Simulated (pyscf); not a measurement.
Single points on ωB97X-D3(BJ)/def2-SVP structures (PySCF, gas phase).

Estimate the classical barrier height and the reaction energy of F–GeH₃ (SMILES [F][GeH3]) + H₂B–NH₂ (SMILES BN) → H₂B–NH–GeH₃ (SMILES B[NH][GeH3]) + HF (SMILES F) at PBE0-D3(BJ)/def2-TZVP. The step runs on the singlet surface, breaks F–Ge, H–N and forms Ge–N, F–H; take the separated reactants as zero.

ΔE‡ = 1.44 eV, ΔE = +0.61 eV. ωB97M-D3(BJ)/def2-TZVP gives 1.56 eV and +0.66 eV. Zero-point energy shifts the barrier by -0.03 eV. It is a four-centre exchange, with an imaginary mode of 581i cm⁻¹. On the product side the descent ends in a complex, 0.24 eV under the separated species and 1.12 eV under the saddle at ωB97X-D3(BJ)/def2-TZVP. One saddle was located; it need not be the lowest between these sides. Elements up to Kr have no core potential and no relativistic terms here.
